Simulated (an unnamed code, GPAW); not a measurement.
# cyanobenzenedithiol between two Al chains: relaxation, then transmission at several levels, part 3 of 4

Wanted: T(E) of cyanobenzenedithiol between two Al chains at a relaxed geometry in two programs, beside the unrelaxed structure.

GPAW 26.7.0 and the unnamed code; unnamed-code plane waves; relaxation of the junction with the lead ends held; PAW set soft_1 (the session's first sound run).

So far, transmission at the Fermi level (one spin): step 3 (plane-wave reference (PBE)) 0.00943.

## Step 4: GPAW, dzp

Localised orbitals split the wire into layers that couple to their neighbours alone, which is what the Green's function method needs; double zeta with polarisation is the usual level for numbers.

This step: GPAW LCAO, PAW setups; Landauer transmission from Green's functions with principal layers (ASE), zero bias (GPAW 26.7.0).

File run.py:

```python
import json
import numpy as np
from ase import Atoms
from ase.transport.calculators import TransportCalculator
from gpaw import GPAW, FermiDirac
from gpaw.lcao.tools import get_lcao_hamiltonian
from scipy.linalg import eigh

# The junction with lead layers at both ends, along the third cell vector
device = Atoms(
    ['Al', 'Al', 'Al', 'Al', 'Al', 'Al', 'Al', 'S', 'C', 'H', 'H', 'C', 'C', 'C', 'C', 'H', 'C', 'C', 'N', 'S', 'Al', 'Al', 'Al', 'Al', 'Al', 'Al', 'Al'],
    positions=[
        [6.99679, 4.50000, 1.20000],
        [6.99679, 4.50000, 3.60000],
        [6.99679, 4.50000, 6.00000],
        [6.99679, 4.50000, 8.40000],
        [6.99679, 4.50000, 10.80000],
        [7.95510, 5.11365, 13.10018],
        [7.09421, 4.31382, 15.45499],
        [8.11615, 5.54564, 17.07780],
        [7.44508, 5.06448, 18.65028],
        [9.23500, 5.66743, 19.69805],
        [5.50732, 4.39141, 17.95450],
        [8.22479, 5.26987, 19.78924],
        [6.14149, 4.54727, 18.83052],
        [7.70439, 4.97985, 21.06666],
        [5.63133, 4.24618, 20.08684],
        [4.61679, 3.85826, 20.18106],
        [8.39158, 5.18850, 22.26801],
        [6.38205, 4.46246, 21.25719],
        [8.70547, 5.28252, 23.40412],
        [5.67802, 4.13026, 22.83237],
        [7.07150, 4.86117, 24.55610],
        [6.53683, 6.23240, 26.69739],
        [6.99679, 4.50000, 28.49496],
        [6.99679, 4.50000, 30.89496],
        [6.99679, 4.50000, 33.29496],
        [6.99679, 4.50000, 35.69496],
        [6.99679, 4.50000, 38.09496]],
    cell=[[13.99358, 0.0, 0.0], [0.0, 9.0, 0.0], [0.0, 0.0, 39.29496]],
    pbc=True)

# One principal layer of the lead: the first 4 atoms of the device
lead = Atoms(
    ['Al', 'Al', 'Al', 'Al'],
    positions=[
        [6.99679, 4.50000, 1.20000],
        [6.99679, 4.50000, 3.60000],
        [6.99679, 4.50000, 6.00000],
        [6.99679, 4.50000, 8.40000]],
    cell=[[13.99358, 0.0, 0.0], [0.0, 9.0, 0.0], [0.0, 0.0, 9.6]],
    pbc=True)

settings = dict(mode='lcao', basis='dzp', xc='PBE', h=0.18,
                occupations=FermiDirac(0.1), maxiter=250,
                mixer=dict(beta=0.1, nmaxold=8, weight=100.0),
                convergence=dict(density=0.0001))
energies = np.arange(-2, 2 + 1e-9, 0.025)
eta = 0.0001
n1, n2 = 1, 1
# k and -k transmit alike, so half of the mesh across the current serves
mesh = [(i, j) for i in range(n1) for j in range(n2) if (i, j) <= (-i % n1, -j % n2)]
weights = np.array([1 if (i, j) == (-i % n1, -j % n2) else 2 for i, j in mesh]) / (n1 * n2)

# [... helper functions left out ...]
fermi_lead = ground_state(lead, (1, 1, 12), 'lead.txt')
fermi_device = ground_state(device, (1, 1, 2), 'device.txt')
# [... loop over the mesh left out, but for ...]
        # Shift the lead onto the potential of the device's first layer
        shift = ((H[:, 0, 0] - H0[:, 0, 0]) / S0[0, 0]).real.mean()
# [...]
kT = 8.617333e-5 * 300
bias = [0.1, 0.2, 0.5, 1.0, 1.5, 2.0]
# [... integrals and printing left out ...]
```

The run is started by

```bash
OMP_NUM_THREADS=1 OPENBLAS_NUM_THREADS=1 python run.py
```

Numbers of over 12 decimals in the logs are rounded to 6 here.

The program printed:

```text
basis functions: device 327, principal layer 52
Fermi level: lead -3.5023 eV, device -3.1555 eV; lead shifted by 0.0187 eV
largest coupling past the next layer 1.50e-15 eV, largest misfit of the first layer 0.064 eV
  E-E_F (eV)   T (one spin)  channels
    -2.000    2.4705e-02    1.0000
    -1.975    3.3224e-02    1.0000
    -1.950    4.5546e-02    1.0000
    -1.925    6.3852e-02    1.0000
    -1.900    9.1852e-02    1.0000
    -1.875    1.3599e-01    1.0000
    -1.850    2.0732e-01    1.0000
    -1.825    3.2300e-01    1.0000
    -1.800    4.9840e-01    1.0000
    -1.775    7.0238e-01    1.0000
    -1.750    7.9956e-01    1.0000
    -1.725    7.0181e-01    1.0000
    -1.700    5.2079e-01    1.0000
    -1.675    3.6385e-01    1.0000
    -1.650    2.5244e-01    1.0000
    -1.625    1.7693e-01    1.0000
[...]
1.825    4.5591e-01    3.0000
     1.850    4.1850e-01    3.0000
     1.875    3.9470e-01    3.0000
     1.900    3.8492e-01    3.0000
     1.925    3.9093e-01    3.0000
     1.950    4.1683e-01    3.0000
     1.975    4.7033e-01    3.0000
     2.000    5.6308e-01    3.0000
conductance at 300 K: 0.0092495 G0 a cell; thermopower -34.61 uV/K
current from the zero-bias T(E) at 0.1 V: 0.072053 uA
current from the zero-bias T(E) at 0.2 V: 0.14661 uA
current from the zero-bias T(E) at 0.5 V: 0.43045 uA
current from the zero-bias T(E) at 1.0 V: 2.5677 uA
current from the zero-bias T(E) at 1.5 V: 12.513 uA
current from the zero-bias T(E) at 2.0 V: 14.396 uA
```

Numbers from this step:

```yaml
conductance: 0.009249 G₀
thermopower: -34.61 μV/K
largest_coupling_past_the_next_principal_layer: 1.50e-15 eV
largest_misfit_of_the_first_principal_layer: 0.06402 eV
shift_that_aligns_the_lead: 0.01871 eV
basis_functions_of_the_junction: 327
basis_functions_of_a_principal_layer: 52
transmission_at_the_fermi_level_one_spin: 0.009131
```

One spin. Table of transmission, zone mean by energy, zero at the Fermi level:

energy (eV), transmission, zone mean and a bar:
```
   -2.000      0.025 #
   -1.900      0.092 ###
   -1.800      0.498 ###############
   -1.750      0.800 ########################
   -1.700      0.521 ################
   -1.600      0.126 ####
   -1.500      0.036 #
   -1.400      0.004 
   -1.300      0.000 
   -1.200      0.000 
   -1.100      0.000 
   -1.000      0.000 
   -0.900      0.000 
   -0.800      0.000 
   -0.700      0.000 
   -0.600      0.000 
   -0.500      0.000 
   -0.400      0.000 
   -0.300      0.001 
   -0.200      0.002 
   -0.100      0.005 
    0.000      0.009 
    0.100      0.014 
    0.200      0.022 #
    0.300      0.040 #
    0.400      0.086 ###
    0.500      0.272 ########
    0.600      1.000 ##############################
    0.700      0.287 #########
    0.800      0.106 ###
    0.900      0.070 ##
    1.000      0.074 ##
    1.100      0.065 ##
    1.200      0.072 ##
    1.300      0.096 ###
    1.400      0.150 ####
    1.500      0.282 ########
    1.600      0.593 ##################
    1.675      0.789 ########################
    1.700      0.771 #######################
    1.800      0.507 ###############
    1.900      0.385 ############
    2.000      0.563 #################
```

Crossings of the lead's bands, unfolded to its shortest repeat. The open channels, zone mean by energy, zero at the Fermi level:

energy (eV), open channels, zone mean and a bar:
```
   -2.000       1.00 ##########
   -1.900       1.00 ##########
   -1.800       1.00 ##########
   -1.700       1.00 ##########
   -1.600       1.00 ##########
   -1.500       1.00 ##########
   -1.400       1.00 ##########
   -1.300       1.00 ##########
   -1.200       0.00 
   -1.100       0.00 
   -1.000       0.00 
   -0.900       0.00 
   -0.800       0.00 
   -0.700       0.00 
   -0.600       0.00 
   -0.500       0.00 
   -0.400       0.00 
   -0.300       2.00 ####################
   -0.200       2.00 ####################
   -0.100       2.00 ####################
    0.000       2.00 ####################
    0.100       2.00 ####################
    0.200       2.00 ####################
    0.300       2.00 ####################
    0.400       2.00 ####################
    0.500       2.00 ####################
    0.600       2.00 ####################
    0.700       2.00 ####################
    0.800       2.00 ####################
    0.900       2.00 ####################
    1.000       3.00 ##############################
    1.100       3.00 ##############################
    1.200       3.00 ##############################
    1.300       3.00 ##############################
    1.400       3.00 ##############################
    1.500       3.00 ##############################
    1.600       3.00 ##############################
    1.700       3.00 ##############################
    1.800       3.00 ##############################
    1.900       3.00 ##############################
    2.000       3.00 ##############################
```

Not self-consistent under bias; the bias window is split evenly. Current through one cell, from the zero-bias transmission against bias:

```tsv
bias (V)	current through one cell, from the zero-bias transmission (μA)
0.100	0.0721
0.200	0.147
0.500	0.430
1.000	2.57
1.500	12.5
2.000	14.4
```

Transmission of the three most open eigenchannels against energy, zero at the Fermi level:

```tsv
energy (eV)	channel 1	channel 2	channel 3
-2.000	0.0247	0	0
-1.900	0.0919	0	0
-1.800	0.498	0	0
-1.700	0.521	0	0
-1.600	0.126	0	0
-1.500	0.0363	0	0
-1.400	0.00440	0	0
-1.300	1.5e-5	0	0
-1.200	9.5e-12	0	0
-1.100	2.6e-12	0	0
-1.000	1.6e-12	0	0
-0.900	2.1e-12	0	0
-0.800	2.1e-11	0	0
-0.700	1.7e-11	0	0
-0.600	0	0	0
-0.500	0	0	0
-0.400	1.7e-11	3.2e-12	0
-0.300	6.9e-4	4.5e-5	0
-0.200	0.00222	1.3e-4	0
-0.100	0.00502	3.0e-4	0
0.000	0.00859	5.4e-4	0
0.100	0.0132	8.4e-4	0
0.200	0.0210	0.00125	0
0.300	0.0377	0.00184	0
0.400	0.0831	0.00272	0
0.500	0.268	0.00401	0
0.600	0.994	0.00578	0
0.700	0.279	0.00797	0
0.800	0.0958	0.0101	2.1e-12
0.900	0.0598	0.0103	2.3e-11
1.000	0.0632	0.0106	3.2e-5
1.100	0.0590	0.00629	6.8e-6
1.200	0.0682	0.00397	7.3e-6
1.300	0.0926	0.00294	5.3e-5
1.400	0.147	0.00239	1.1e-4
1.500	0.280	0.00204	1.6e-4
1.600	0.591	0.00178	1.9e-4
1.700	0.769	0.00156	2.0e-4
1.800	0.505	0.00135	1.9e-4
1.900	0.384	0.00118	1.3e-4
2.000	0.562	0.00128	3.5e-5
```

At the Fermi level T is 0.00913 against 0.00943 in plane waves. Couplings past the next layer reach 1.5e-15 eV, small enough to drop; the matrix elements of the cell's first layer differ from the bulk lead's by up to 0.064 eV. That layer keeps its own values in the calculation, and only beyond it is the lead taken as perfect. The Fermi levels of lead and junction count from different zeros of potential, one for each periodic cell; with both set to zero, the small remaining shift is what aligns them. By hand: G = 0.009249 × 77.48 μS = 0.717 μS, a resistance of 1395 kΩ; at 0.1 V a linear junction would pass 0.0717 μA, and the integral over the bias window gives 0.0721 μA. Mott's formula, S = -(π²/3)(k_B²T/e) d ln T/dE, has the prefactor 7.33 μV/K·eV at 300 K; T = 0.008113 at -0.025 eV and 0.01021 at 0.025 eV give a slope of 4.60 per eV and S = -33.7 μV/K, beside -34.6 μV/K from the thermal integral, which interpolates the same grid.

## Step 5: Single-zeta polarised basis

One radial function a shell plus polarisation makes the matrices smaller; the question is what that costs.

run.py, as its differences from that of step 4:

```diff
@@ -53,3 +53,3 @@
 
-settings = dict(mode='lcao', basis='dzp', xc='PBE', h=0.18,
+settings = dict(mode='lcao', basis='szp(dzp)', xc='PBE', h=0.18,
                 occupations=FermiDirac(0.1), maxiter=250,
```

The program printed:

```text
basis functions: device 228, principal layer 36
Fermi level: lead -3.9991 eV, device -3.6936 eV; lead shifted by 0.0262 eV
largest coupling past the next layer 1.48e-15 eV, largest misfit of the first layer 0.071 eV
  E-E_F (eV)   T (one spin)  channels
    -2.000    1.9561e-02    1.0000
    -1.975    2.6214e-02    1.0000
    -1.950    3.5627e-02    1.0000
[...]
1.975    3.4937e-01    3.0000
     2.000    2.6249e-01    3.0000
conductance at 300 K: 0.020664 G0 a cell; thermopower -62.44 uV/K
current from the zero-bias T(E) at 0.1 V: 0.16505 uA
current from the zero-bias T(E) at 0.2 V: 0.36497 uA
current from the zero-bias T(E) at 0.5 V: 2.4736 uA
current from the zero-bias T(E) at 1.0 V: 9.5149 uA
current from the zero-bias T(E) at 1.5 V: 10.36 uA
current from the zero-bias T(E) at 2.0 V: 11.299 uA
```

This step gave:

| Item | Value |
| --- | --- |
| conductance | 0.02066 G₀ |
| thermopower | -62.44 μV/K |
| largest coupling past the next principal layer | 1.48e-15 eV |
| largest misfit of the first principal layer | 0.07099 eV |
| shift that aligns the lead | 0.02617 eV |
| basis functions of the junction | 228 |
| basis functions of a principal layer | 36 |
| transmission at the Fermi level (one spin) | 0.01920 |

One spin. The transmission, zone mean by energy, zero at the Fermi level:

```tsv
energy (eV)	transmission, zone mean
-2.000	0.0196
-1.800	0.365
-1.725	0.913
-1.600	0.127
-1.400	4.4e-5
-1.200	3.5e-12
-1.000	1.8e-12
-0.800	3.6e-10
-0.600	0
-0.400	0
-0.200	0.00299
0.000	0.0192
0.200	0.144
0.300	0.981
0.400	0.191
0.600	0.0392
0.800	0.0466
1.000	0.0570
1.200	0.103
1.400	0.321
1.600	0.974
1.800	0.484
2.000	0.262
```

The conductance, 0.0207 G₀, lies 123 % above that of the dzp run.

## Step 6: Minimal basis

One function for each valence shell of the setup, as for a first survey of a large system.

run.py, as its differences from that of step 5:

```diff
@@ -53,3 +53,3 @@
 
-settings = dict(mode='lcao', basis='szp(dzp)', xc='PBE', h=0.18,
+settings = dict(mode='lcao', basis='sz(dzp)', xc='PBE', h=0.18,
                 occupations=FermiDirac(0.1), maxiter=250,
```

The program printed:

```text
basis functions: device 99, principal layer 16
Fermi level: lead -4.2666 eV, device -3.9470 eV; lead shifted by 0.0340 eV
largest coupling past the next layer 9.04e-16 eV, largest misfit of the first layer 0.091 eV
  E-E_F (eV)   T (one spin)  channels
    -2.000    3.5895e-02    1.0000
    -1.975    5.1950e-02    1.0000
    -1.950    7.6348e-02    1.0000
[...]
1.975    7.1553e-01    3.0000
     2.000    6.4720e-01    3.0000
conductance at 300 K: 0.017956 G0 a cell; thermopower -69.05 uV/K
current from the zero-bias T(E) at 0.1 V: 0.14451 uA
current from the zero-bias T(E) at 0.2 V: 0.32811 uA
current from the zero-bias T(E) at 0.5 V: 2.725 uA
current from the zero-bias T(E) at 1.0 V: 8.3641 uA
current from the zero-bias T(E) at 1.5 V: 9.1892 uA
current from the zero-bias T(E) at 2.0 V: 10.216 uA
```

This step gave:

```yaml
conductance: 0.01796 G₀
thermopower: -69.05 μV/K
largest_coupling_past_the_next_principal_layer: 9.04e-16 eV
largest_misfit_of_the_first_principal_layer: 0.09052 eV
shift_that_aligns_the_lead: 0.03402 eV
basis_functions_of_the_junction: 99
basis_functions_of_a_principal_layer: 16
transmission_at_the_fermi_level_one_spin: 0.01640
```

The conductance, 0.0180 G₀, lies 94 % above that of the dzp run.

## Step 7: revPBE in the dzp basis: xc = "revPBE"

Back in the dzp basis, the functional changes from PBE to revPBE, to set the spread between functionals beside that between bases.

run.py, as its differences from that of step 6:

```diff
@@ -53,3 +53,3 @@
 
-settings = dict(mode='lcao', basis='sz(dzp)', xc='PBE', h=0.18,
+settings = dict(mode='lcao', basis='dzp', xc='revPBE', h=0.18,
                 occupations=FermiDirac(0.1), maxiter=250,
```

The program printed:

```text
basis functions: device 327, principal layer 52
Fermi level: lead -3.4518 eV, device -3.0977 eV; lead shifted by 0.0165 eV
largest coupling past the next layer 1.40e-15 eV, largest misfit of the first layer 0.065 eV
  E-E_F (eV)   T (one spin)  channels
    -2.000    2.6204e-02    1.0000
    -1.975    3.5502e-02    1.0000
    -1.950    4.9120e-02    1.0000
[...]
1.975    4.1225e-01    3.0000
     2.000    4.8153e-01    3.0000
conductance at 300 K: 0.0083938 G0 a cell; thermopower -34.42 uV/K
current from the zero-bias T(E) at 0.1 V: 0.065406 uA
current from the zero-bias T(E) at 0.2 V: 0.13318 uA
current from the zero-bias T(E) at 0.5 V: 0.39112 uA
current from the zero-bias T(E) at 1.0 V: 2.2488 uA
current from the zero-bias T(E) at 1.5 V: 12.115 uA
current from the zero-bias T(E) at 2.0 V: 13.946 uA
```

This step gave:

- conductance: 0.008394 G₀
- thermopower: -34.42 μV/K
- largest coupling past the next principal layer: 1.40e-15 eV
- largest misfit of the first principal layer: 0.06453 eV
- shift that aligns the lead: 0.01654 eV
- basis functions of the junction: 327
- basis functions of a principal layer: 52
- transmission at the Fermi level (one spin): 0.008279

One spin. The transmission, zone mean by energy, zero at the Fermi level:

energy (eV), transmission, zone mean and a bar:
```
   -2.000      0.026 #
   -1.900      0.102 ###
   -1.800      0.579 ##################
   -1.750      0.776 ########################
   -1.700      0.433 #############
   -1.600      0.105 ###
   -1.500      0.031 #
   -1.400      0.004 
   -1.300      0.000 
   -1.200      0.000 
   -1.100      0.000 
   -1.000      0.000 
   -0.900      0.000 
   -0.800      0.000 
   -0.700      0.000 
   -0.600      0.000 
   -0.500      0.000 
   -0.400      0.000 
   -0.300      0.001 
   -0.200      0.002 
   -0.100      0.005 
    0.000      0.008 
    0.100      0.013 
    0.200      0.020 #
    0.300      0.036 #
    0.400      0.076 ##
    0.500      0.229 #######
    0.600      0.969 ##############################
    0.700      0.318 ##########
    0.800      0.107 ###
    0.900      0.066 ##
    1.000      0.068 ##
    1.100      0.063 ##
    1.200      0.068 ##
    1.300      0.090 ###
    1.400      0.139 ####
    1.500      0.262 ########
    1.600      0.562 #################
    1.675      0.780 ########################
    1.700      0.769 ########################
    1.800      0.499 ###############
    1.900      0.360 ###########
    2.000      0.482 ###############
```

The conductance, 0.00839 G₀, lies 9.3 % below that of the dzp run.

## Step 8: The structure as built: geometry = "as built"

The dzp basis with PBE on the structure as first built shows what the relaxation was worth.

run.py, as its differences from that of step 7:

```diff
@@ -17,19 +17,19 @@
         [6.99679, 4.50000, 10.80000],
-        [7.95510, 5.11365, 13.10018],
-        [7.09421, 4.31382, 15.45499],
-        [8.11615, 5.54564, 17.07780],
-        [7.44508, 5.06448, 18.65028],
-        [9.23500, 5.66743, 19.69805],
-        [5.50732, 4.39141, 17.95450],
-        [8.22479, 5.26987, 19.78924],
-        [6.14149, 4.54727, 18.83052],
-        [7.70439, 4.97985, 21.06666],
-        [5.63133, 4.24618, 20.08684],
-        [4.61679, 3.85826, 20.18106],
-        [8.39158, 5.18850, 22.26801],
-        [6.38205, 4.46246, 21.25719],
-        [8.70547, 5.28252, 23.40412],
-        [5.67802, 4.13026, 22.83237],
-        [7.07150, 4.86117, 24.55610],
-        [6.53683, 6.23240, 26.69739],
+        [6.99679, 4.50000, 13.20000],
+        [6.99679, 4.50000, 15.60000],
+        [5.37855, 5.73773, 16.43026],
+        [5.40363, 5.68494, 18.20693],
+        [7.55529, 5.70954, 18.35996],
+        [3.25000, 5.68513, 18.39112],
+        [6.61290, 5.68131, 18.90570],
+        [4.20318, 5.67055, 18.91667],
+        [6.62679, 5.65114, 20.31095],
+        [4.20975, 5.63963, 20.31442],
+        [3.25719, 5.63104, 20.84234],
+        [7.89892, 5.64854, 20.97291],
+        [5.41760, 5.62265, 21.02532],
+        [8.93168, 5.62819, 21.50175],
+        [5.30986, 5.60131, 22.81100],
+        [6.99679, 4.50000, 23.69496],
+        [6.99679, 4.50000, 26.09496],
         [6.99679, 4.50000, 28.49496],
@@ -53,3 +53,3 @@
 
-settings = dict(mode='lcao', basis='dzp', xc='revPBE', h=0.18,
+settings = dict(mode='lcao', basis='dzp', xc='PBE', h=0.18,
                 occupations=FermiDirac(0.1), maxiter=250,
```

The program printed:

```text
basis functions: device 327, principal layer 52
Fermi level: lead -3.5023 eV, device -3.3335 eV; lead shifted by 0.0045 eV
largest coupling past the next layer 1.50e-15 eV, largest misfit of the first layer 0.024 eV
  E-E_F (eV)   T (one spin)  channels
    -2.000    2.2510e-02    1.0000
    -1.975    2.4951e-02    1.0000
    -1.950    2.7850e-02    1.0000
[...]
1.975    1.7250e-01    3.0000
     2.000    1.8833e-01    3.0000
conductance at 300 K: 0.049744 G0 a cell; thermopower 16.87 uV/K
current from the zero-bias T(E) at 0.1 V: 0.38406 uA
current from the zero-bias T(E) at 0.2 V: 0.75804 uA
current from the zero-bias T(E) at 0.5 V: 1.627 uA
current from the zero-bias T(E) at 1.0 V: 2.21 uA
current from the zero-bias T(E) at 1.5 V: 2.6886 uA
current from the zero-bias T(E) at 2.0 V: 3.3132 uA
```

Numbers from this step:

* conductance: 0.04974 G₀
* thermopower: 16.87 μV/K
* largest coupling past the next principal layer: 1.50e-15 eV
* largest misfit of the first principal layer: 0.02439 eV
* shift that aligns the lead: 0.004467 eV
* transmission at the Fermi level (one spin): 0.05011

The conductance, 0.0497 G₀, lies a factor of 5.4 above that of the dzp run.

## Step 9: All levels side by side

Times are wall times on the hardware named with each run. Results by setting:

```tsv
no.	run	conductance (G₀)	time	memory (GiB)
1	pw PBE	0.009665	2.4 h	6.7
2	dzp	0.009249	-	-
3	szp	0.02066	-	-
4	sz	0.01796	-	-
5	dzp revPBE	0.008394	-	-
6	asbuilt	0.04974	-	-
```

(Continued in part 4 of 4.)

[Logs are printed without paths, hosts, clocks, repeated set-up lines and the standing remarks that a program may print on its own settings, such as how far it seeks lower states.]

[Hosts, paths, dates, database ids (printed as entryN), source tags and the programs' standing remarks are cut or masked in the printed files.]
